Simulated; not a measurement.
# Vibrations of species on the Si face of 3C-SiC(111), part 2 of 2

Aim: bond lengths and vibrational modes of species bound on the Si face of 3C-SiC(111).

DFT PBE, scalar-relativistic, plane waves, PAW; PAW set soft_1.

So far. Step 5 (Relaxation in the fixed cell: OH): The largest force component left on a free atom is 0.24 meV/Å. Step 6 (Modes of the chosen sites: OH): The highest mode of the block lies at 3622.3 cm⁻¹; the acoustic sum rule moved it by 0.0 cm⁻¹.

### Step 7. Letting the atoms settle: CH3 (continued)

The steps of the relaxation:

| step | energy less that of the first step (eV) | largest force component (eV/Å) |
| --- | --- | --- |
| 1 | 0.0000 | 1.7873 |
| 2 | -0.2026 | 0.2774 |
| 3 | -0.3894 | 0.7186 |
| 4 | -0.5351 | 1.0586 |
| 5 | -0.5580 | 0.1339 |
| 6 | -0.5626 | 0.0811 |
| 7 | -0.5640 | 0.0218 |
| 8 | -0.5640 | 0.0038 |
| 9 | -0.5640 | 0.0003 |

The run keeps the 3 symmetry operations that it works with, so distortions that break them were not tested.

The atoms that moved most (Å):

| atom | dx | dy | dz | length |
| --- | --- | --- | --- | --- |
| H15 | -0.485 | 0.169 | 0.017 | 0.514 |
| H14 | 0.389 | 0.336 | 0.017 | 0.514 |
| H13 | 0.096 | -0.505 | 0.017 | 0.514 |
| Si10 | 0.000 | 0.000 | -0.009 | 0.009 |
| C12 | 0.000 | 0.000 | -0.007 | 0.007 |

The largest force component left on a free atom is 0.26 meV/Å.

### Step 8. Modes of the chosen sites: CH3

Only 8 sites are displaced (3 C, 2 Si and 3 H), with their periodic images, and all others stay at rest. This gives the modes that are localised on these sites for less work than the whole matrix.

input.yaml reads:

```yaml
crystal:
  lattice:
    - [3.0968442775, 0.0, 0.0]
    - [-1.5484221388, 2.6819458159, 0.0]
    - [0.0, 0.0, 52.0476098956]
  atoms:
    - { symbol: C, position: [0.0, 0.0, 0.1655959062] }
    - { symbol: Si, position: [0.3333333333, 0.6666666667, 0.1777414546] }
    - { symbol: C, position: [0.3333333333, 0.6666666667, 0.2141159536] }
    - { symbol: Si, position: [0.6666666667, 0.3333333333, 0.2262651894] }
    - { symbol: C, position: [0.6666666667, 0.3333333333, 0.2626967441] }
    - { symbol: Si, position: [0.0, 0.0, 0.274846476] }
    - { symbol: C, position: [0.0, 0.0, 0.3112825416] }
    - { symbol: Si, position: [0.3333333333, 0.6666666667, 0.3234237609] }
    - { symbol: C, position: [0.3333333333, 0.6666666667, 0.359867219] }
    - { symbol: Si, position: [0.6666666667, 0.3333333333, 0.3718994827] }
    - { symbol: H, position: [0.0, 0.0, 0.1444150019] }
    - { symbol: C, position: [0.6666666667, 0.3333333333, 0.4083305688] }
    - { symbol: H, position: [-0.0114604224, 0.3297319835, 0.4160993655] }
    - { symbol: H, position: [0.6702680165, 0.6588075941, 0.4160993655] }
    - { symbol: H, position: [0.3411924059, 1.0114604224, 0.4160993655] }
  periodic: [true, true, false]
kpoints:
  mp_grid: { grid: [10, 10, 1] }
hamiltonian:
  xc: pbe
  pseudopotentials: { kind: paw, paw: { folder: soft_1 } }
scf:
  occupations: { method: gaussian, width: 0.03 }
output:
  eigenvalues: true
phonons:
  method: fd
  supercell: [1, 1, 1]
  displaced_sites: [6, 7, 8, 9, 11, 12, 13, 14]
  rigid_motions: translations
```

Launch:

```sh
dft run input.yaml --threads 8 --pin off --max-ram 20480MiB --backend cpu --events-out ev --progress --plain --runs-dir out
```

Elapsed: 4.2 min, on 8 threads of Arm Neoverse N1, shared host; peak memory 1.5 GiB.

The other atoms of the cell are at rest; shares are of the kinetic energy, a minus sign marks an imaginary mode, and where like sites share a mode the one named is one choice of several. Modes of the displaced sites:

| mode | frequency (cm⁻¹) | share of C (%) | share of Si (%) | share of H (%) | site with the largest share | its share (%) |
| --- | --- | --- | --- | --- | --- | --- |
| 1 | 76.5 | 45 | 45 | 10 | Si10 | 32 |
| 2 | 76.5 | 45 | 45 | 10 | Si10 | 32 |
| 3 | 135.3 | 43 | 26 | 31 | C12 | 33 |
| 4 | 135.3 | 43 | 26 | 31 | C12 | 33 |
| 5 | 152.6 | 36 | 58 | 5 | Si10 | 43 |
| 6 | 217.8 | 26 | 73 | 2 | Si8 | 49 |
| 7 | 217.8 | 26 | 73 | 2 | Si8 | 49 |
| 8 | 428.3 | 32 | 64 | 4 | Si8 | 57 |
| 9 | 649.3 | 31 | 0 | 69 | H13 | 42 |
| 10 | 649.3 | 31 | 0 | 69 | H15 | 35 |
| 11 | 688.4 | 56 | 34 | 11 | C12 | 39 |
| 12 | 757.8 | 72 | 26 | 2 | C7 | 63 |
| 13 | 757.8 | 73 | 27 | 1 | C7 | 63 |
| 14 | 757.8 | 2 | 1 | 98 | H14 | 33 |
| 15 | 775.7 | 69 | 29 | 2 | C9 | 58 |
| 16 | 775.7 | 69 | 29 | 2 | C9 | 58 |
| 17 | 840.6 | 84 | 15 | 1 | C7 | 63 |
| 18 | 917.8 | 71 | 28 | 0 | C9 | 52 |
| 19 | 1283.4 | 17 | 0 | 83 | H15 | 28 |
| 20 | 1452.5 | 5 | 0 | 95 | H14 | 50 |
| 21 | 1452.5 | 5 | 0 | 95 | H15 | 48 |
| 22 | 3119.2 | 3 | 0 | 97 | H15 | 32 |
| 23 | 3229.5 | 9 | 0 | 91 | H14 | 53 |
| 24 | 3229.5 | 9 | 0 | 91 | H13 | 59 |

The same force constants with another mass on the added atoms, against the natural mean mass; listed are the real modes with at least half of their motion on these atoms, followed through small steps of mass, less those that pass through avoided crossings, where the squared overlap of new and old mass-weighted patterns is under 0.8. Modes after a change of mass:

| substitution | mode | frequency (cm⁻¹) | after (cm⁻¹) | ratio |
| --- | --- | --- | --- | --- |
| D for H | 9 | 649.3 | 516.6 | 1.257 |
| D for H | 10 | 649.3 | 516.6 | 1.257 |
| D for H | 19 | 1283.4 | 995.8 | 1.289 |
| D for H | 20 | 1452.5 | 1052.6 | 1.38 |
| D for H | 21 | 1452.5 | 1052.6 | 1.38 |
| D for H | 22 | 3119.2 | 2240.9 | 1.392 |
| D for H | 23 | 3229.5 | 2386.2 | 1.353 |
| D for H | 24 | 3229.5 | 2386.2 | 1.353 |

The highest mode of the block lies at 3229.5 cm⁻¹; the acoustic sum rule moved it by 0.0 cm⁻¹.

### Step 9. All members side by side

The members are set side by side, also those not shown above.

The anchoring bond is the shortest distance from the first added atom to the slab, and like atoms elsewhere in the cell can differ; degenerate modes stand as often as they occur. The species side by side:

| species | coverage (monolayer) | anchoring bond | its length (Å) | highest level (cm⁻¹) | second (cm⁻¹) | third (cm⁻¹) |
| --- | --- | --- | --- | --- | --- | --- |
| H | 1 | H-Si | 1.5 | 2141 | 918.2 | 852.3 |
| F | 1 | F-Si | 1.598 | 989.1 | 901.8 | 813.4 |
| OH | 1 | O-Si | 1.668 | 3622 | 1034 | 958.7 |
| CH3 | 1 | C-Si | 1.896 | 3229 | 3229 | 3119 |

### Step 10. Results

* highest mode of the block of 6 sites, H: 2141.2 cm⁻¹
* highest mode of the block of 6 sites, F: 989.1 cm⁻¹
* highest mode of the block of 7 sites, OH: 3622.3 cm⁻¹
* highest mode of the block of 8 sites, CH3: 3229.5 cm⁻¹

**Reading.** With H the highest mode of the block lies at 2141 cm⁻¹, 96 % on H. With F the highest mode of the block lies at 989 cm⁻¹, 47 % on Si, 32 % on F and 21 % on C. With OH the highest mode of the block lies at 3622 cm⁻¹, 94 % on H. With CH3 the highest mode of the block lies at 3229 cm⁻¹, 91 % on H. With all atoms beyond the displaced ones at rest, modes that spread into the slab are only rough; stretches of light atoms, well above the modes of the substrate atoms, are the least affected. Periodic images of the cell move in phase at the zone centre, so coupling to the images is part of these frequencies. Modes of hydrogen are strongly anharmonic, so measured lines can lie well away from these harmonic values. These are harmonic frequencies at zero temperature: anharmonic shifts, linewidths and thermal expansion are left out.

[Logs are printed without paths, hosts, clocks, repeated set-up lines and the standing remarks that a program may print on its own settings, such as how far it seeks lower states.]

[Hosts, paths, dates, database ids (printed as entryN), source tags and the programs' standing remarks are cut or masked in the printed files.]
